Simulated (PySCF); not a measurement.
Gas-phase reaction: 2 SiO + (CH3)3SiOH + H3SiOCH3 → 4 Si + 4 CH3OH

Computed with PySCF (xtb for GFN2) and rigid-rotor harmonic-oscillator thermochemistry at 1 bar. † marks an energy on the PBE0/def2-TZVP geometry and frequencies; other levels use their own. MP2 freezes the core. 6-31G* has spherical d functions here. Open shells (unrestricted): Si (multiplicity 3, electronic degeneracy 9); the rest are closed-shell singlets. GFN2 has no spin-polarisation term. Spin-orbit splitting is ignored; it lowers the true energy and changes the entropy of Si. B3LYP is the form with VWN-RPA correlation. MP2 isn't extrapolated to the basis-set limit; its ΔH°(298 K) is 1814.3 kJ in def2-SVP and 1958.0 kJ in def2-TZVPP. The harmonic model lacks anharmonicity and excited electronic states, which grow with temperature; levels with a mode under 35 cm⁻¹ are left out. Internal rotation in (CH3)3SiOH, H3SiOCH3, CH3OH is treated as a harmonic vibration of one conformer, which makes the entropy rough.

```
level               ΔE electronic, kJ  ΔH°(298 K), kJ  ΔS°(298 K), J/K  ΔG°(600 K), kJ
------------------  -----------------  --------------  ---------------  --------------
B3LYP/6-31G*                     1778            1807              534            1489
BLYP/def2-TZVP†                  1837            1869              535            1551
GFN2-xTB                         2172            2189              517            1882
HF/def2-TZVP†                    1447            1479              535            1161
MP2/def2-SVP†                    1782            1814              535            1496
PBE/def2-SVP                     1797            1826              530            1511
PBE/def2-TZVP†                   1851            1883              535            1566
PBE0/def2-TZVP                   1820            1852              535            1534
r2SCAN/def2-TZVP†                1902            1934              535            1616
ωB97M-V/def2-TZVP†               1939            1971              535            1653
```
ΔH° is lowest at HF/def2-TZVP† and highest at GFN2-xTB. No reference value is set beside these.
